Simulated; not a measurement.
# Se on Ni(111): change of the work function, part 3 of 3

Wanted: Δφ(θ) for Se/Ni(111), starting from the fcc site.

Plane-wave DFT, PBE, built-in PAW.

So far, work function, upper face (eV): step 2 (the clean slab) 5.07; step 3 (17 atoms, coverage 0.25 ML, cell 2x2) 4.94.

### Step 4. The covered slab, k-mesh 12×12×1, coverage 1 ML

System of this step: Se/Ni(111). The cell holds 5 atoms: 4 Ni and 1 Se. Cell: a = 2.489 Å, b = 2.489 Å, c = 26.125 Å, α = 90.0°, β = 90.0°, γ = 60.0°. Vacuum lies along c.

Another coverage, to see how the dipoles act on each other as their distance changes.

Input file input.yaml:

```yaml
crystal:
  lattice:
    - [2.4890158698, 0.0, 0.0]
    - [1.2445079349, 2.1555509736, 0.0]
    - [0.0, 0.0, 26.1247895049]
  atoms:
    - { symbol: Ni, position: [0.0, 0.0, 0.3445003834], spin: 0.7 }
    - { symbol: Ni, position: [0.3333333333, 0.3333333333, 0.4222913622], spin: 0.72 }
    - { symbol: Ni, position: [0.6666666667, 0.6666666667, 0.4998236913], spin: 0.72 }
    - { symbol: Ni, position: [0.0, 0.0, 0.5765775866], spin: 0.7 }
    - { symbol: Se, position: [0.3333333333, 0.3333333333, 0.6554996166] }
magnetization:
  spin_polarized: true
kpoints:
  mp_grid: { grid: [12, 12, 1] }
hamiltonian:
  xc: pbe
scf:
  occupations: { method: fermi_dirac, width: 0.1 }
  convergence: { dr2_threshold: 1.0e-08 }
efield:
  axis: 3
  dipole_correction: true
  ramp_position: 0.97
  ramp_width: 0.06
relax:
  f_tol: 0.02
  max_steps: 60
  constraints: [{ sites: [0, 1] }]
output:
  write_potential: true
  write_density: true
  volumetric_format: npy
```

Run with:

```bash
dft run input.yaml --threads 4 --pin off --max-ram 6144MiB --backend cpu --events-out ev --progress --plain --runs-dir out
```

Numbers of over 12 decimals in the logs are rounded to 6 here.

The program printed:

```text
[...]
Crystal: 5 atoms, lattice volume = 140.165 Å³
Basis set: ecut = 420 eV, 2625 PW (Γ), exchange–correlation on 36×36×360 points (8 copies of the dense FFT grid, shifted against one another)
Bands: 55, of which v1, the nominal top of the filled ones, is band 44 counted from 1 (43 counted from 0)
Symmetry: 6 space group operations
k-points: 19 of 144 (time reversal used)
[...]
Starting moments: Σ|m| = 2.84 μB on 4 of 5 sites
[...]
SCF iter   1: F=—  HF=-28821.479281 eV  |F-HF|=—  |Δ(HF+E_count)|=         —  Δρ=2.00e-2 (↑1.60e-2 ↓2.00e-2)  dr2=3.96e1  dr2_m=5.91e-2  M=2.622 μB ∫|m|=2.765 μB  β_m=1.00  ethr=3.10e-3  p=0.000 e·Å  D=2.33e-7 V/Å  ΔV_dip=-0.00 eV  dr2_dipole=1.46e1  V_vac-E_F(+/−)=6.64/6.64 eV  ⟨swp⟩=10.5  Hψ=10606  notcnv=0  defer=35
[...]
SCF iter  19: F=-28825.733103 eV  HF=-28825.733103 eV  |F-HF|=6.22e-10  |Δ(HF+E_count)|=  4.37e-10  Δρ=5.96e-7 (↑2.65e-7 ↓5.96e-7)  dr2=7.91e-10  dr2_m=3.96e-11  M=2.264 μB ∫|m|=2.594 μB  ethr=2.58e-12  p=0.054 e·Å  D=7.00e-2 V/Å  ΔV_dip=-1.83 eV  dr2_dipole=6.13e-13  V_vac-E_F(+/−)=3.24/5.07 eV  ⟨swp⟩=6.4  Hψ=12842  notcnv=0
SCF 1 converged in 19 iterations: F = -28825.733103 eV  dr2 = 7.91e-10
[...]
relax step   1: F+E_penalty+E_count = -28825.73310316 eV  Δ(F+E_penalty+E_count) = +0.000e0 eV  max|allowed force component| = 3.202e-1 eV/Å  Δτ_max = 0.0000 Å  (19 SCF iters, accepted)
[...]
SCF iter   1: F=—  HF=-28825.740073 eV  |F-HF|=—  |Δ(HF+E_count)|=         —  Δρ=1.30e-3 (↑8.22e-4 ↓1.30e-3)  dr2=7.52e-3  dr2_m=6.63e-4  M=2.278 μB ∫|m|=2.608 μB  β_m=1.00  ethr=5.79e-6  p=0.054 e·Å  D=7.00e-2 V/Å  ΔV_dip=-1.83 eV  dr2_dipole=1.94e-3  V_vac-E_F(+/−)=3.25/5.08 eV  ⟨swp⟩=2.6  Hψ=7405  notcnv=0  defer=72
[...]
eigensolver tolerance schedule calibrated: the retry pair's looser diagonalisation under-reported the residual by θ = 0.32 (0.12/decade); ethr = c·dr2/N_el runs at the constant in force after the calibration composes with the one it found (an armed cap, an earlier calibration), c = 7.1e-2
[...]
SCF iter   2: F=—  HF=-28825.739489 eV  |F-HF|=—  |Δ(HF+E_count)|=   5.84e-4  Δρ=5.06e-4 (↑5.06e-4 ↓4.43e-4)  dr2=2.16e-3  dr2_m=1.69e-5  M=2.278 μB ∫|m|=2.609 μB  β_m=0.33  ethr=5.79e-6  p=0.054 e·Å  D=6.99e-2 V/Å  ΔV_dip=-1.83 eV  dr2_dipole=8.10e-4  V_vac-E_F(+/−)=3.25/5.08 eV  ⟨swp⟩=2.0  Hψ=2705  notcnv=0  defer=72
[...]
SCF iter  13: F=-28825.739558 eV  HF=-28825.739558 eV  |F-HF|=3.79e-9  |Δ(HF+E_count)|=   3.93e-9  Δρ=1.14e-6 (↑4.46e-7 ↓1.14e-6)  dr2=5.11e-9  dr2_m=2.43e-10  M=2.283 μB ∫|m|=2.617 μB  ethr=1.36e-12  p=0.054 e·Å  D=6.95e-2 V/Å  ΔV_dip=-1.82 eV  dr2_dipole=3.54e-11  V_vac-E_F(+/−)=3.25/5.06 eV  ⟨swp⟩=6.6  Hψ=13312  notcnv=0
SCF 2 converged in 13 iterations: F = -28825.739558 eV  dr2 = 5.11e-9
relax step   2: F+E_penalty+E_count = -28825.73955835 eV  Δ(F+E_penalty+E_count) = -6.455e-3 eV  max|allowed force component| = 1.886e-1 eV/Å  Δτ_max = 0.0315 Å  (13 SCF iters, accepted)
SCF iter   1: F=—  HF=-28825.744624 eV  |F-HF|=—  |Δ(HF+E_count)|=         —  Δρ=1.67e-3 (↑1.67e-3 ↓1.67e-3)  dr2=1.00e-2  dr2_m=1.71e-3  M=2.314 μB ∫|m|=2.649 μB  β_m=1.00  ethr=1.74e-4  p=0.054 e·Å  D=6.95e-2 V/Å  ΔV_dip=-1.82 eV  dr2_dipole=1.79e-3  V_vac-E_F(+/−)=3.26/5.08 eV  ⟨swp⟩=4.5  Hψ=5348  notcnv=0  defer=74
[...]
SCF iter  15: F=-28825.743344 eV  HF=-28825.743344 eV  |F-HF|=1.47e-9  |Δ(HF+E_count)|=   2.72e-9  Δρ=7.65e-7 (↑3.47e-7 ↓7.65e-7)  dr2=3.01e-9  dr2_m=7.57e-11  M=2.318 μB ∫|m|=2.658 μB  ethr=2.36e-12  p=0.053 e·Å  D=6.84e-2 V/Å  ΔV_dip=-1.79 eV  dr2_dipole=1.78e-10  V_vac-E_F(+/−)=3.28/5.06 eV  ⟨swp⟩=6.5  Hψ=12866  notcnv=0
SCF 3 converged in 15 iterations: F = -28825.743344 eV  dr2 = 3.01e-9
relax step   3: F+E_penalty+E_count = -28825.74334382 eV  Δ(F+E_penalty+E_count) = -3.785e-3 eV  max|allowed force component| = 1.859e-2 eV/Å  Δτ_max = 0.0470 Å  (15 SCF iters, accepted)
[...]
an SCF from ferrimagnetic starting moments (0.71, 0.72, 0.72, -0.70, 0.00 Bohr magnetons, atom by atom) was not made, so that it is not known whether that order lies lower: the deck asks for what bars it, or types moments that do (magnetization.spin_polarized, in the input reference, names some of the keys), or the run goes by scf.lower_state_search: light, the default, which as a rule tries one only behind a close t [...]
SCF converged after 15 iterations
Magnetization: 2.3179 μB (45.1590 up, 42.8410 down)
Absolute magnetization: 2.6610 μB (∫|ρ↑−ρ↓|, with the PAW one-centre terms)
[...]
Per-site moments (μB) at R_I (Å): [(0.714834, 1.026719), (0.720532, 1.022682), (0.646743, 1.022682), (0.360143, 1.026719), (0.00678526, 1.026719)]
Free energy (F): -28825.743344 eV
[...]
Internal energy: -28825.508742 eV  (E = F + TS)
E sigma→0 (E₀):  -28825.626043 eV
Entropy (-TS):   -0.234602 eV (-46.920 meV/atom)
Fermi energy:    5.163612 eV
Dipole field:    D = 0.068386 V/Å  (p = 0.052972 e·Å, saw-weighted, corrected)
Work function:   Φ+ = 3.2759 eV   Φ− = 5.0625 eV
[...]
--- Forces (eV/Å), atoms counted from 1 ---
  atom   1  Ni     0.00000000     0.00000000     0.14119475
  atom   2  Ni    -0.00000000    -0.00000000    -0.14088034
  atom   3  Ni     0.00000000    -0.00000000    -0.00329221
  atom   4  Ni    -0.00000000    -0.00000000    -0.01560589
  atom   5  Se     0.00000000    -0.00000000     0.01859428
  max |Σ_I F_I| component: 1.06e-5 eV/Å
--- Band table (eV; the first three rows and the last of 38) ---
  k-point 0 ↑: bands = [... 40 lower, 3.9572, 3.9572, 4.2643, 4.2643, 4.5067, 4.5067, 4.9186, 6.7672, ... 7 higher]
  k-point 1 ↑: bands = [... 40 lower, 3.9385, 3.9786, 4.0244, 4.2664, 4.5110, 4.5146, 5.6206, 7.0592, ... 7 higher]
  k-point 2 ↑: bands = [... 40 lower, 3.7146, 3.9792, 4.0900, 4.2666, 4.5211, 4.9692, 6.5766, 7.0510, ... 7 higher]
  k-point 18 ↓: bands = [... 40 lower, 4.6631, 5.1932, 5.1954, 5.2014, 5.8671, 9.9483, 10.1629, 10.4808, ... 7 higher]
--- Relaxed structure (3 steps of the walk, 3 accepted, 0 SCFs on fresh bases) ---
  F+E_penalty+E_count = -28825.74334382 eV   max|allowed force component| = 1.859e-2 eV/Å
  atoms:
[...]
- { symbol: Ni, position: [0.333333, 0.333333, 0.422291] }
    - { symbol: Ni, position: [0.666667, 0.666667, 0.499623] }
[...]
- { symbol: Se, position: [0.333333, 0.333333, 0.658504] }
```

It took 11 s on 4 threads of AMD EPYC 9R45 (Zen 5), shared host; peak memory 0.68 GiB.

Relaxation path:

```csv
step,energy less that of the first step (eV),largest force component (eV/Å)
1,0.0000,0.3202
2,-0.0065,0.1886
3,-0.0102,0.0186
```

Forces are held to the 6 operations that the run works with; a distortion that breaks them can't arise in this run.

The atoms that moved most (Å):

```csv
atom,dx,dy,dz,length
Se5,0.000,0.000,0.078,0.078
Ni4,0.000,0.000,0.046,0.046
Ni3,0.000,0.000,-0.005,0.005
```

Final coordinates:

```cif
data_structure
_symmetry_space_group_name_H-M 'P 1'
_symmetry_Int_Tables_number 1
_cell_length_a 2.4890
_cell_length_b 2.4890
_cell_length_c 26.1248
_cell_angle_alpha 90.000
_cell_angle_beta 90.000
_cell_angle_gamma 60.000
_cell_volume 140.16
loop_
_atom_site_label
_atom_site_type_symbol
_atom_site_fract_x
_atom_site_fract_y
_atom_site_fract_z
_atom_site_occupancy
Ni1 Ni 0.00000 0.00000 0.34450 1
Ni2 Ni 0.33333 0.33333 0.42229 1
Ni3 Ni 0.66667 0.66667 0.49962 1
Ni4 Ni 0.00000 0.00000 0.57835 1
Se5 Se 0.33333 0.33333 0.65850 1
```

Numbers from this step:

| Item | Value |
| --- | --- |
| energy at zero smearing | -28825.6260 eV |
| total moment | 2.318 μB |
| site moments | 0.7148, 0.7205, 0.6467, 0.3601, 0.006785 μB |
| work function, upper face | 3.276 eV |
| work function, lower face | 5.063 eV |
| dipole along the normal | 0.05297 e·Å |
| step between the vacuum levels | -1.787 eV |

Running mean over 2.032 Å of the planar mean; the ramp of the sawtooth is left out. Table of electron's electrostatic potential energy less the Fermi level by z:

z (Å), electron's electrostatic potential energy less the Fermi level (eV) and a bar from the least value:
```
      3.5        5.1 ##############################
      4.0        5.1 ##############################
      4.5        5.1 ##############################
      5.0        5.1 ##############################
      5.5        5.0 ##############################
      6.0        5.0 ##############################
      6.5        4.9 ##############################
      7.0        4.4 #############################
      7.5        2.2 #########################
      8.0       -3.2 ###############
      8.5       -8.4 ######
      9.0      -10.1 ##
      9.5      -10.3 ##
     10.0      -10.3 ##
     10.5      -10.4 ##
     11.0      -10.4 ##
     11.5      -10.5 ##
     12.0      -10.5 ##
     12.5      -10.5 ##
     13.0      -10.4 ##
     13.5      -10.2 ##
     14.0      -10.1 ##
     14.5      -10.2 ##
     15.0      -10.7 #
     15.5      -11.4 
     16.0      -10.8 #
     16.5       -9.4 ####
     17.0       -9.7 ###
     17.5       -8.9 #####
     18.0       -5.5 ###########
     18.5       -1.5 ##################
     19.0        1.8 ########################
     19.5        3.0 ##########################
     20.0        3.2 ###########################
     20.5        3.3 ###########################
     21.0        3.3 ###########################
     21.5        3.3 ###########################
     22.0        3.3 ###########################
     22.5        3.3 ###########################
     23.0        3.3 ###########################
```

Site moment by atom:

```csv
atom,site moment (μB)
Ni1,0.715
Ni2,0.721
Ni3,0.647
Ni4,0.360
Se5,0.007
```

The relaxation took 3 steps and lowered the energy by 0.010 eV; the largest force on the free atoms ends at 0.019 eV/Å.

The covered face has 3.28 eV, -1.80 eV against the clean one; the bare back face has moved by -0.02 eV, a measure of how thin the slab is.

### Step 5. Work function against coverage

This step: plane-wave DFT, PBE, built-in PAW; work function against coverage.

The runs are now put side by side.

Numbers from this step:

| Property | Result |
| --- | --- |
| work function of the clean face | 5.072 eV |
| largest change of the work function | -1.796 eV |

Work function of the covered face against coverage:

```csv
coverage (adsorbates/nm²),work function of the covered face (eV)
0.00,5.07
4.66,4.94
18.64,3.28
```

The dipole per adsorbate comes from the change of the cell's dipole. Coverage, by row:

```csv
coverage (1/nm²),coverage (ML),work function (eV),change (eV),"dipole per adsorbate, positive end outwards (debye)",mean height of the added atoms over the highest substrate atom (Å)
4.66,0.25,4.94,-0.1318,0.068,1.743
18.64,1,3.276,-1.796,0.253,2.094
```

### Step 6. What came out

```json
{
  "work function of the clean face": "5.07 eV",
  "work function at 0.25 ML": "4.94 eV",
  "work function at 1 ML": "3.28 eV",
  "dipole per adsorbate at 0.25 ML, positive end outwards": "0.07 D"
}
```

What this shows: At the lowest coverage Se changes the work function of Ni(111) by under 0.15 eV, within the error of so thin a slab; the largest change, -1.80 eV, comes at higher coverage. At the highest coverage the adsorbates are pressed to about 2.5 Å, closer than unbonded atoms of this kind usually come, so a real layer may not reach it. The slab has 4 layers, at the tabulated experimental lattice constant, one starting site was run, and quantum-size effects of a slab this thin can reach one or two tenths of an eV. The magnetic order is the one reached from the typed start; other orders were not compared.

[Logs are printed without paths, hosts, clocks, repeated set-up lines and the standing remarks that a program may print on its own settings, such as how far it seeks lower states.]

[Hosts, paths, dates, database ids (printed as entryN), source tags and the programs' standing remarks are cut or masked in the printed files.]

[Maps of the electrostatic potential energy from the program leave out the sawtooth potential of an applied field or a dipole correction, so their vacuum need not be flat; planar profiles and work functions include it.]
